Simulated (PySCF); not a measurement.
Gas-phase reaction: 2 SiCl₃OH + SiH → 3 SiCl₂ + 2 OH + H

Energies from PySCF, thermal terms from the rigid-rotor harmonic-oscillator model, ideal gas at 1 bar. † marks an energy on the PBE0/def2-TZVP geometry and frequencies; other levels use their own. MP2 and CCSD(T) freeze the core. 6-31G* has spherical d functions here. Open shells (unrestricted): SiH (multiplicity 2, electronic degeneracy 4), OH (multiplicity 2, electronic degeneracy 4), H (multiplicity 2); the rest are closed-shell singlets. Spin-orbit splitting is ignored; it lowers the true energy and changes the entropy of SiH, OH. B3LYP is the form with VWN-RPA correlation. SiCl₃OH: computed as isolated molecules; such fragments, hydroxides, amides, oligomers or adducts are transient or little studied in the gas. MP2 isn't extrapolated to the basis-set limit; its ΔH°(298 K) is 1092.1 kJ in def2-SVP and 1140.0 kJ in def2-TZVPP. CCSD(T) isn't extrapolated to the basis-set limit; its ΔH°(298 K) is 1014.5 kJ in def2-SVP and 1072.3 kJ in def2-TZVPP. The harmonic model lacks anharmonicity and excited electronic states, which grow with temperature; levels with a mode under 35 cm⁻¹ are left out. Internal rotation in SiCl₃OH is treated as a harmonic vibration of one conformer, which makes the entropy rough. Warning, large T1 diagnostic: SiH (CCSD(T)/def2-TZVPP†).

```csv
level,"ΔE electronic, kJ","ΔH°(298 K), kJ","ΔS°(298 K), J/K","ΔG°(2500 K), kJ"
B3LYP/6-31G*,1021,983,428,-47
CCSD(T)/def2-SVP†,1052,1015,426,-8
CCSD(T)/def2-TZVPP†,1109,1072,426,49
MP2/def2-SVP†,1129,1092,426,69
PBE0/def2-TZVP,1084,1047,426,24
r2SCAN/def2-TZVP†,1117,1080,426,57
ωB97X-V/def2-TZVP†,1131,1094,426,71
```
ΔH° is lowest at B3LYP/6-31G* and highest at ωB97X-V/def2-TZVP†. No reference value is set beside these.
